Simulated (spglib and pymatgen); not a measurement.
Film: LuCuAs2, P4/nmm, origin choice 1 (No. 129), a = b = 3.8262 Å, c = 9.7365 Å, α = β = γ = 90.00°.

Substrate: Cu, Fm-3m (No. 225), a = b = c = 3.5774 Å, α = β = γ = 90.00°; face (110).

### Question
Find a small coincidence cell for low-index faces of LuCuAs2 on Cu (110), and its misfit.

### Answer
Several could match; the one computed here: lattice matching after Zur and McGill, cells up to 250 Å², about 3 % in length and 1 % in angle, strain as put on the film; geometry alone, chemistry at the interface ignored.

```
film face  film meshes  substrate meshes  area (Å²)  side 1 (Å)  side 2 (Å)  angle (°)  strain 1 (%)  strain 2 (%)
---------  -----------  ----------------  ---------  ----------  ----------  ---------  ------------  ------------
(001)               12                19      171.9        8.39       20.55       85.7          -1.9          -0.3
(100)                5                21      190.0       10.73       18.07       78.6          +2.6          -0.4
(110)             none                 –          –           –           –          –             –             –
(101)                2                 9       81.4        7.59       10.73       90.0          -0.8          +2.6
```

Cu: Structure: Materials Project mp-30, relaxed with DFT.

Coordinates from mp-1079944 of the Materials Project (computed, not measured). Worked out with spglib and pymatgen to 0.01 Å.
